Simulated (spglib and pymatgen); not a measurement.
# TlPPt5 in P4/mmm

Space group P4/mmm (No. 123); a = 3.9757 Å, b = 3.9757 Å, c = 7.1538 Å, α = 90.00°, β = 90.00°, γ = 90.00°

| atom | site | symmetry | x | y | z |
|---|---|---|---|---|---|
| Tl | 1c | 4/mmm | 0.5000 | 0.5000 | 0.0000 |
| P | 1b | 4/mmm | 0.0000 | 0.0000 | 0.5000 |
| Pt | 4i | 2mm. | 0.0000 | 0.5000 | 0.3030 |
| Pt | 1a | 4/mmm | 0.0000 | 0.0000 | 0.0000 |

What layers does a cut along (100) meet, and what is the surface unit cell?

Surface mesh 3.976 Å × 7.154 Å, angle 90.0°, area 28.44 Å². The stacking repeats (up to a lateral shift) every 3.976 Å. Layers (atoms within 0.1 Å grouped), per mesh:

| layer | height (Å) | atoms | gap to next (Å) |
|---|---|---|---|
| 1 | 0.00 | Pt2 Tl | 1.99 |
| 2 | 1.99 | P Pt3 | 1.99 |

The structure is the DFT-relaxed one (GGA, GGA+U or r2SCAN) of Materials Project entry mp-1025383. (spglib and pymatgen; tolerance 0.01 Å.)
